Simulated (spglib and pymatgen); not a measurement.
Simulated powder pattern, Co Kα, λ = 1.79026 Å (kinematic, ideal powder, no thermal factors, no anomalous dispersion; the 14 strongest lines at most, above 1 %, up to 2θ = 90°):

| 2θ (°) | I/Imax (%) |
|---|---|
| 28.25 | 25 |
| 38.42 | 20 |
| 38.84 | 33 |
| 40.53 | 100 |
| 40.59 | 73 |
| 41.87 | 21 |
| 41.89 | 21 |
| 42.22 | 43 |
| 44.33 | 15 |
| 47.94 | 43 |
| 48.30 | 24 |
| 51.02 | 45 |
| 61.82 | 15 |
| 82.36 | 21 |

Question: Pick the candidate that matches the pattern.
A) SmGaCo, C2/m (No. 12), a = 10.0737 Å, b = 4.1572 Å, c = 7.0309 Å, α = γ = 90.00°, β = 129.30°
B) SmYCo10, Pmmm (No. 47), a = 3.9303 Å, b = 4.9104 Å, c = 8.5166 Å, α = β = γ = 90.00°
C) SmYCo4, F-43m (No. 216), a = b = c = 7.2098 Å, α = β = γ = 90.00°
D) Sm2Ga3Co, Pmm2 (No. 25), a = 3.8368 Å, b = 4.2971 Å, c = 7.5854 Å, α = β = γ = 90.00°

Answer: A, SmGaCo, C2/m (No. 12), a = 10.0737 Å, b = 4.1572 Å, c = 7.0309 Å, α = γ = 90.00°, β = 129.30°

Other candidates: Sm2Ga3Co, DFT-relaxed, Materials Project mp-1219202; SmYCo10, DFT-relaxed, Materials Project mp-1219018; SmYCo4, DFT-relaxed, Materials Project mp-1219005.

The structure is the DFT-relaxed one (GGA, GGA+U or r2SCAN) of Materials Project entry mp-1219037. (spglib and pymatgen; tolerance 0.01 Å.)
